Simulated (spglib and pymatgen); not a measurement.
**LiCoSbO₄: one structure**

The cell below is in an arbitrary setting: basis, origin, orientation and order of atoms are not standard.

```
LiCoSbO4
1.0
   -0.89523    -1.21609     6.01759
   -6.52168    -5.60201    -2.10232
   -0.81790    -4.45565    -4.22038
Co Li O Sb
2 2 8 2
Cartesian
 -5.25594  -5.59877   1.34449
 -1.54748  -2.18972  -0.61315
 -3.12954  -5.53699  -1.52496
 -1.67856  -4.51418   2.09587
 -7.10133  -9.05166  -1.35298
 -3.74556  -5.94556  -3.42431
 -4.22845  -6.60152  -0.17842
 -3.27016  -3.48269  -1.13069
 -6.68898  -8.49153  -4.12469
 -3.72071  -4.09325   1.87716
 -6.79117  -7.10429   0.81187
 -6.34649  -6.49877  -2.19787
 -5.66489  -7.82659  -0.76570
 -5.21727  -7.21855  -3.77450
```

Question: Determine the space group and list the independent atoms.

Answer: Orthorhombic, point group mmm, Pearson symbol oI28; the primitive cell holds 14 atoms. Sites, in one of the equivalent choices of origin:

Space group Imma (No. 74); a = 6.0421 Å, b = 6.2042 Å, c = 8.8507 Å, α = β = γ = 90.00°

```tsv
atom	site	symmetry	x	y	z
Li	4e	mm2	0.0000	0.2500	0.3544
Co	4d	.2/m.	0.2500	0.2500	0.7500
Sb	4a	2/m..	0.0000	0.0000	0.0000
O	8i	.m.	0.2265	0.7500	0.0002
O	8h	m..	0.0000	0.5197	0.2230
```

The structure is the DFT-relaxed one (GGA, GGA+U or r2SCAN) of Materials Project entry mp-773085. (spglib and pymatgen; tolerance 0.01 Å.)
